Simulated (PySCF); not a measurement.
## From computed data to an observable: chemical shift, span and skew from a shielding tensor

GeHF₂Br, SMILES [GeH]([F])([Br])[F]. Atoms are numbered in the order given.

```xyz
5

Ge    -0.7687     0.2997     0.0000
F     -1.4577    -0.4969     1.3701
F     -1.4577    -0.4969    -1.3701
Br     1.4858    -0.0691     0.0000
H     -1.1672     1.7733     0.0000
```

Geometry: B3LYP-D3(BJ)/def2-SVP. This is a generated structure with no PubChem entry under its InChIKey; it may be hypothetical.

GIAO shieldings from HF/pcSseg-1 in PySCF, non-relativistic, no solvent. The symmetric part of the tensor of F2 has the principal values 312.1, 375.5, 412.4 ppm. The same nucleus in CFCl3 has σ = 238.5 ppm at this level (PySCF, at its B3LYP-D3(BJ)/def2-TZVP geometry). Without spin–orbit terms, shifts of atoms bonded to Cl or Br come out too high.

### Question
Work out the isotropic shielding, the ¹⁹F shift against CFCl3, the span and the skew.

### Answer

σ(iso) = (σ11 + σ22 + σ33)/3 = 366.7 ppm. δ = σ(ref) − σ(iso) = 238.5 − (366.7) = -128.2 ppm.
Span Ω = σ33 − σ11 = 100.3 ppm. Skew κ = 3(σ(iso) − σ22)/Ω = -0.26. Tumbling in solution averages the tensor to δ; in a static solid the shielding alone would spread this spin-1/2 line over Ω.
